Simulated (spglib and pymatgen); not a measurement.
## AlSb₂Te₂BrCl₄ structure problem

This cell was written in a non-standard basis with a shifted origin.

```
CELL_PARAMETERS angstrom
    -10.79746    -4.24925     0.00000
      2.02885    -8.49850   -13.50085
      8.76862     4.24925    13.50085
ATOMIC_POSITIONS crystal
  Al 0.08738 0.78055 0.48904
  Al 0.83598 0.02915 0.23764
  Al 0.70638 0.31815 0.18324
  Al 0.45498 0.56675 0.93184
  Br 0.39628 0.54875 0.33554
  Br 0.64598 0.29845 0.58524
  Br 0.89638 0.04885 0.83564
  Br 0.14608 0.79855 0.08534
  Cl 0.50908 0.47305 0.78774
  Cl 0.00048 0.96265 0.28394
  Cl 0.55078 0.13305 0.08324
  Cl 0.26668 0.72885 0.55014
  Cl 0.79268 0.13365 0.39254
  Cl 0.32038 0.38185 0.84024
  Cl 0.72518 0.80745 0.25764
  Cl 0.22198 0.96545 0.58064
  Cl 0.98458 0.54605 0.50444
  Cl 0.99158 0.21425 0.33764
  Cl 0.54188 0.38465 0.13694
  Cl 0.74968 0.21365 0.02834
  Cl 0.03328 0.87425 0.63314
  Cl 0.55778 0.80125 0.91644
  Cl 0.81718 0.53985 0.16324
  Cl 0.27568 0.61845 0.87074
  Sb 0.19248 0.10495 0.25054
  Sb 0.69348 0.61595 0.76114
  Sb 0.84888 0.73135 0.65974
  Sb 0.59368 0.98615 0.41414
  Sb 0.34988 0.24235 0.17034
  Sb 0.94868 0.36115 0.00674
  Sb 0.10508 0.48755 0.91594
  Sb 0.43728 0.85975 0.50494
  Te 0.53618 0.12565 0.62664
  Te 0.75578 0.47625 0.55344
  Te 0.03338 0.61785 0.11424
  Te 0.78658 0.87105 0.86744
  Te 0.25898 0.97445 0.04704
  Te 0.50898 0.72945 0.30664
  Te 0.28338 0.37285 0.37384
  Te 0.00618 0.22165 0.79424
```

Task: Find the space group, the conventional cell and the occupied Wyckoff positions.

Result: Monoclinic, point group 2/m, Pearson symbol mS80; the primitive cell holds 40 atoms. Sites, in one of the equivalent choices of origin:

Space group C2/c (No. 15); a = 21.595 Å, b = 8.498 Å, c = 13.652 Å, α = γ = 90.00°, β = 98.55°

```
atom  site  symmetry       x       y       z
----  ----  --------  ------  ------  ------
Al      8f         1  0.2688  0.3757  0.3283
Sb      8f         1  0.0642  0.1219  0.1084
Sb      8f         1  0.0594  0.6281  0.1088
Te      8f         1  0.0708  0.1266  0.4596
Te      8f         1  0.4244  0.1236  0.0358
Br      4e         2  0.0000  0.3752  0.2500
Br      4e         2  0.0000  0.1249  0.7500
Cl      8f         1  0.2966  0.1628  0.4134
Cl      8f         1  0.2097  0.0821  0.0784
Cl      8f         1  0.3279  0.3831  0.2155
Cl      8f         1  0.1697  0.3703  0.2779
```

The structure is the DFT-relaxed one (GGA, GGA+U or r2SCAN) of Materials Project entry mp-1204489. Worked out with spglib and pymatgen to 0.01 Å.
